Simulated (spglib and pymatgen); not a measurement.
The cell below is in an arbitrary setting: basis, origin, orientation and order of atoms are not standard.

```xyz
2
Lattice="0.0000 0.0000 -3.8915 3.8915 0.0000 -3.8915 0.0000 -3.8915 3.8915" Properties=species:S:1:pos:R:3 pbc="T T T"
Mg     0.8195    -1.0419    -0.5041
Nd     2.7653    -2.9876    -2.4498
```

Problem. Reduce this cell to its standard setting and name the space group.

Solution. Cubic, point group m-3m, Pearson symbol cP2, CsCl type structure; the primitive cell holds 2 atoms. Sites, in one of the equivalent choices of origin:

Space group Pm-3m (No. 221); a = 3.891 Å, b = 3.891 Å, c = 3.891 Å, α = 90.00°, β = 90.00°, γ = 90.00°

```tsv
atom	site	symmetry	x	y	z
Nd	1b	m-3m	0.5000	0.5000	0.5000
Mg	1a	m-3m	0.0000	0.0000	0.0000
```

Structure: Materials Project mp-1327, relaxed with DFT. By spglib and pymatgen, symprec 0.01 Å.
